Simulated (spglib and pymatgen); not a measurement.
Space group P4/nmm, origin choice 1 (No. 129); a = b = 3.743 Å, c = 13.015 Å, α = β = γ = 90.00°

```json
[
 {"atom": "Na", "site": "2c", "symmetry": "4mm", "x": "0.0000", "y": "0.5000", "z": "0.4173"},
 {"atom": "Sm", "site": "2c", "symmetry": "4mm", "x": "0.0000", "y": "0.5000", "z": "0.1068"},
 {"atom": "Ti", "site": "2c", "symmetry": "4mm", "x": "0.5000", "y": "0.0000", "z": "0.2684"},
 {"atom": "O", "site": "2c", "symmetry": "4mm", "x": "0.5000", "y": "0.0000", "z": "0.0679"},
 {"atom": "O", "site": "2c", "symmetry": "4mm", "x": "0.5000", "y": "0.0000", "z": "0.4044"},
 {"atom": "O", "site": "4f", "symmetry": "2mm.", "x": "0.0000", "y": "0.0000", "z": "0.2303"}
]
```

In the conventional cell, repeated periodically, the Ti atom at (0.5000, 0.0000, 0.2684) of the first cell is removed; no atom relaxes.

**Question.** What space group results, and how do the sites split?

**Answer.** Tetragonal, point group 4mm (order 8, from 16), Pearson symbol tP13. Geometry alone; nothing is said of energy. Sites in one of the equivalent settings:

Space group P4mm (No. 99); a = b = 3.7432 Å, c = 13.0149 Å, α = β = γ = 90.00°

| atom | site | symmetry | x | y | z |
|---|---|---|---|---|---|
| Na | 1b | 4mm | 0.5000 | 0.5000 | 0.5827 |
| Na | 1a | 4mm | 0.0000 | 0.0000 | 0.4173 |
| Sm | 1a | 4mm | 0.0000 | 0.0000 | 0.1068 |
| Sm | 1b | 4mm | 0.5000 | 0.5000 | 0.8932 |
| Ti | 1a | 4mm | 0.0000 | 0.0000 | 0.7316 |
| O | 1a | 4mm | 0.0000 | 0.0000 | 0.9321 |
| O | 1b | 4mm | 0.5000 | 0.5000 | 0.0679 |
| O | 1a | 4mm | 0.0000 | 0.0000 | 0.5956 |
| O | 1b | 4mm | 0.5000 | 0.5000 | 0.4044 |
| O | 2c | 2mm. | 0.0000 | 0.5000 | 0.2303 |
| O | 2c | 2mm. | 0.0000 | 0.5000 | 0.7697 |

Structure: Materials Project mp-9489, relaxed with DFT. By spglib and pymatgen, symprec 0.01 Å.
